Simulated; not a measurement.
A self-consistent single point of BN (F-43m, 2 atoms in the cell) with the unnamed code.

Method of the run: PBEsol, PAW files made with PBE (plane waves; the unnamed code).

```yaml
crystal:
  lattice:
    - [0.00000, 1.84854, 1.84854]
    - [1.84854, 0.00000, 1.84854]
    - [1.84854, 1.84854, 0.00000]
  atoms:
    - { symbol: B, position: [0.00000, 0.00000, 0.00000] }
    - { symbol: N, position: [0.75000, 0.75000, 0.75000] }
```

Reference input (self-consistent single point, DFT, PBEsol, plane waves, PAW files made with PBE): basis.ecutwfc = 420 eV; kpoints.mp_grid.grid = 8 8 8; hamiltonian.xc = pbesol; hamiltonian.pseudopotentials = {kind: paw} (the program's default PAW files); scf.occupations.method = fixed. This run's input differs from it in these lines:

Input for the unnamed code:
```diff
@@ -9,3 +9,3 @@
 basis:
-  ecutwfc: 420.0
+  ecutwfc: 735.0
 kpoints:
```

Output (repeated stretches shortened):

```
SCF iter   1: F=—  HF=-534.302544 eV  |F-HF|=—  |Δ(HF+E_count)|=         —  Δρ=1.26e-1  dr2=1.64e0  ethr=3.10e-3  ⟨swp⟩=3.8  Hψ=1319  notcnv=0  defer=47
all-band conjugate gradients solve this SCF's bands
preconditioner: auto → none
SCF iter   2: F=—  HF=-533.826123 eV  |F-HF|=—  |Δ(HF+E_count)|=   4.76e-1  Δρ=5.99e-2  dr2=2.47e-1  ethr=3.10e-3  ⟨swp⟩=2.2  Hψ=674  notcnv=0  defer=13
SCF iter   3: F=—  HF=-533.772892 eV  |F-HF|=—  |Δ(HF+E_count)|=   5.32e-2  Δρ=2.14e-2  dr2=3.43e-2  ethr=3.09e-3  ⟨swp⟩=3.0  Hψ=387  notcnv=0  defer=48
SCF iter   4: F=—  HF=-533.767190 eV  |F-HF|=—  |Δ(HF+E_count)|=   5.70e-3  Δρ=3.31e-3  dr2=6.07e-4  ethr=4.28e-4  ⟨swp⟩=3.0  Hψ=382  notcnv=0  defer=52
SCF iter   5: F=—  HF=-533.767277 eV  |F-HF|=—  |Δ(HF+E_count)|=   8.70e-5  Δρ=2.63e-4  dr2=2.94e-6  ethr=7.59e-6  ⟨swp⟩=2.4  Hψ=325  notcnv=0  defer=52
SCF iter   6: F=—  HF=-533.767279 eV  |F-HF|=—  |Δ(HF+E_count)|=   2.21e-6  Δρ=2.15e-5  dr2=1.44e-8  ethr=1.25e-9  ⟨swp⟩=4.4  Hψ=1280  notcnv=0
SCF iter   7: F=-533.767279 eV  HF=-533.767279 eV  |F-HF|=6.47e-11  |Δ(HF+E_count)|=   1.35e-8  Δρ=1.36e-6  dr2=1.83e-10  ethr=1.80e-10  ⟨swp⟩=1.1  Hψ=711  notcnv=0
SCF 1 converged in 7 iterations: F = -533.767279 eV  dr2 = 1.83e-10
Free energy (F): -533.767279 eV
Internal energy: -533.767279 eV  (E = F + TS)
E sigma→0 (E₀):  -533.767279 eV
Fermi energy:    10.073276 eV
--- Forces (eV/Å), atoms counted from 1 ---
  atom   1  B     -0.00000000     0.00000000    -0.00000000
  atom   2  N      0.00000000     0.00000000    -0.00000000
--- Stress (GPa, compression-positive) ---
      -25.331013       0.000000      -0.000000
       -0.000000     -25.331013       0.000000
       -0.000000       0.000000     -25.331013
  P = ⅓ Tr σ = -25.3310 GPa (-253.310 kbar)
  The stress holds the Pulay correction. Without it, at fixed plane waves, as pw.x and ABINIT print it: P = -25.3412 GPa
```

The run converged in 7 iterations. Against the reference run the free energy drops by 2.2 meV/atom, the pressure moves little (-25.30 to -25.33 GPa) and the gap on the mesh moves little (4.210 to 4.209 eV).

The starting cell comes from a database of computed structures (which also holds hypothetical and non-ambient phases and stackings), without a prior relaxation at this level. Its lattice was rescaled by a random factor within 2.5 % of one. The unnamed code's pressure includes its estimate of the finite-basis (Pulay) stress.
